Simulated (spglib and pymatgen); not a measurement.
Space group R-3c, hexagonal axes (No. 167); a = 4.645 Å, b = 4.645 Å, c = 14.481 Å, α = 90.00°, β = 90.00°, γ = 120.00°

```
atom  site  symmetry       x       y       z
----  ----  --------  ------  ------  ------
Fe      6b       -3.  0.0000  0.0000  0.0000
B       6a        32  0.0000  0.0000  0.2500
O      18e        .2  0.2968  0.2968  0.7500
```

All Fe atoms are moved by 0.15 Å along [110], the rest is kept.

Give the symmetry of the changed crystal and its independent sites.

Monoclinic, point group 2 (order 2, from 12), Pearson symbol mS20. Sites in one of the equivalent settings:

Space group C2 (No. 5); a = 8.045 Å, b = 4.645 Å, c = 5.522 Å, α = 90.00°, β = 119.05°, γ = 90.00°

| atom | site | symmetry | x | y | z |
|---|---|---|---|---|---|
| Fe | 4c | 1 | 0.2500 | 0.2823 | 0.2500 |
| B | 2a | 2 | 0.0000 | 0.7500 | 0.0000 |
| B | 2b | 2 | 0.5000 | 0.7500 | 0.5000 |
| O | 4c | 1 | 0.3516 | 0.1016 | 0.0000 |
| O | 4c | 1 | 0.1484 | 0.3984 | 0.5000 |
| O | 2a | 2 | 0.0000 | 0.0468 | 0.0000 |
| O | 2b | 2 | 0.5000 | 0.4532 | 0.5000 |

The structure is the DFT-relaxed one (GGA, GGA+U or r2SCAN) of Materials Project entry mp-19097. Analysis: spglib and pymatgen, 0.01 Å.
